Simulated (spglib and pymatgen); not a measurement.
## Ho(Al₅Fe)₂: a form to analyse

This cell was written in a non-standard basis with a shifted origin.

```xyz
26
Lattice="-4.4209 5.0320 0.0000 0.0000 -10.0639 0.0000 -4.4209 -5.0320 8.8694" Properties=species:S:1:pos:R:3 pbc="T T T"
Al    -3.1459    -4.7953     1.4256
Al    -7.9722    -1.1714     8.0776
Al    -3.5659     0.2367     1.4256
Al    -5.5664    -2.4345     4.0808
Al    -4.2307    -2.4797     1.4256
Al    -5.5664    -4.6061     2.7827
Al    -5.5664    -7.8007     7.2173
Al    -5.5664    -2.4345     7.6397
Al    -4.2307    -9.9271     5.8602
Al    -3.5659   -12.6435     5.8602
Al    -5.5664    -9.9723     8.5155
Al    -2.4811    -7.5117     1.4256
Al    -1.1455     0.4259     0.0685
Al    -3.1605    -1.1714     3.6429
Al    -3.5513    -6.2034     3.6429
Al    -6.9020     0.1369     5.8602
Al    -5.5664    -7.8007     4.5031
Al    -3.1459    -7.6115     5.8602
Al    -7.5814    -6.2034     8.0776
Al    -5.5664     0.0916     3.2050
Fe    -3.3559    -8.7194     3.6429
Fe    -7.7768    -8.7194     8.0776
Fe    -7.7768    -3.6874     8.0776
Fe    -3.3559    -3.6874     3.6429
Ho    -1.1455    -2.4361     1.4256
Ho    -5.5664    -4.9388     5.8602
```

**Question.** What is the symmetry of this crystal? Give space group, standard cell and sites.

**Answer.** Orthorhombic, point group mmm, Pearson symbol oS52; the primitive cell holds 26 atoms. Sites, in one of the equivalent choices of origin:

Space group Cmcm (No. 63); a = 8.842 Å, b = 10.064 Å, c = 8.869 Å, α = β = γ = 90.00°

```csv
atom,site,symmetry,x,y,z
Ho,4c,m2m,0.0000,0.1257,0.7500
Al,8f,m..,0.0000,0.6255,0.0494
Al,8e,2..,0.2279,0.0000,0.0000
Al,8f,m..,0.0000,0.1587,0.0970
Al,8g,..m,0.2737,0.1399,0.2500
Al,8g,..m,0.1511,0.3700,0.2500
Fe,8d,-1,0.2500,0.2500,0.0000
```

Coordinates from mp-1212162 of the Materials Project (computed, not measured). Analysis: spglib and pymatgen, 0.01 Å.
